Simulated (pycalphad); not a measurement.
All values are pycalphad results on the COST 507 light-alloy database (1999) (1 atm), not direct measurements. These are 1990s assessments: newer ones move some temperatures and phases. Not assessed as a whole: an extrapolation from subsystems, which can miss ternary compounds. Amounts are mole fractions of atoms.

Problem. Give the equilibrium state of Cu-77.4Al-8.2Zn (at.%) at 810 K.

Solution. liquid, fraction 0.863, with 74.6 Al, 8.9 Zn at.%; fcc, fraction 0.137, with 94.8 Al, 3.5 Zn at.%.

Problem. Give the equilibrium state of Cu-77.4Al-8.2Zn (at.%) at 730 K.

Solution. fcc, fraction 0.533, with 94.7 Al, 4.0 Zn at.%; ALCU_THETA, fraction 0.260, with 67.5 Al, no Zn at.%; bcc, fraction 0.207, with 45.3 Al, 29.2 Zn at.%.

Database names, with the compositions (at.%) that they take in these runs: ALCU_THETA: Al 67 Cu 32. An entry "none" or "no" means that the model of the phase leaves that element out.
